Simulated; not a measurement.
Space group Fd-3m, origin choice 1 (No. 227); a = b = c = 5.6878 Å, α = β = γ = 90.00°

```csv
atom,site,symmetry,x,y,z
Pt,8a,-43m,0.0000,0.0000,0.0000
```

Q: Expand the sites to the full conventional cell.

A: 8 atoms, in fractional coordinates:

| atom | x | y | z |
|---|---|---|---|
| Pt | 0.0000 | 0.0000 | 0.0000 |
| Pt | 0.0000 | 0.5000 | 0.5000 |
| Pt | 0.2500 | 0.2500 | 0.2500 |
| Pt | 0.2500 | 0.7500 | 0.7500 |
| Pt | 0.5000 | 0.0000 | 0.5000 |
| Pt | 0.5000 | 0.5000 | 0.0000 |
| Pt | 0.7500 | 0.2500 | 0.7500 |
| Pt | 0.7500 | 0.7500 | 0.2500 |

Relaxed structure: PBEsol, not spin-polarised, no dispersion term. This is a model phase: the elements were set into a structure type, and it need not exist. Analysis: spglib and pymatgen, 0.01 Å.
